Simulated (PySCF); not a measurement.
Gas-phase reaction: 3 C2H2 (acetylene) + 2 H → 2 C3H4 (propyne)

Energies from PySCF, thermal terms from the rigid-rotor harmonic-oscillator model, ideal gas at 1 bar. 'Table' is the NASA 1993 thermochemical table (part measured, part estimated). † marks an energy on the PBE0/def2-TZVP geometry and frequencies; other levels use their own. MP2 and CCSD(T) freeze the core. Open shells (unrestricted): H (multiplicity 2); the rest are closed-shell singlets. MP2 isn't extrapolated to the basis-set limit; its ΔH°(298 K) is -729.1 kJ in def2-SVP and -732.5 kJ in def2-TZVPP. CCSD(T) isn't extrapolated to the basis-set limit; its ΔH°(298 K) is -744.7 kJ in def2-SVP and -746.0 kJ in def2-TZVPP. The harmonic model lacks anharmonicity and excited electronic states, which grow with temperature; levels with a mode under 35 cm⁻¹ are left out.

```csv
level,"ΔH°(298 K), kJ",minus table,"ΔG°(1000 K), kJ"
table,-751.6,-,-395.1
BLYP/def2-TZVP†,-725.2,26.4,-367.7
CCSD(T)/def2-TZVPP†,-746.0,5.6,-388.4
M06-2X/def2-TZVP†,-760.0,-8.4,-402.4
MP2/def2-SVP†,-729.1,22.5,-371.6
PBE/def2-SVP,-791.6,-40.0,-436.2
PBE/def2-TZVP†,-766.0,-14.4,-408.5
PBE0/def2-QZVP†,-783.8,-32.2,-426.2
PBE0/def2-SVP†,-808.7,-57.1,-451.2
ωB97M-V/def2-TZVP†,-763.2,-11.6,-405.7
ωB97X-V/def2-TZVP†,-779.8,-28.2,-422.2
```
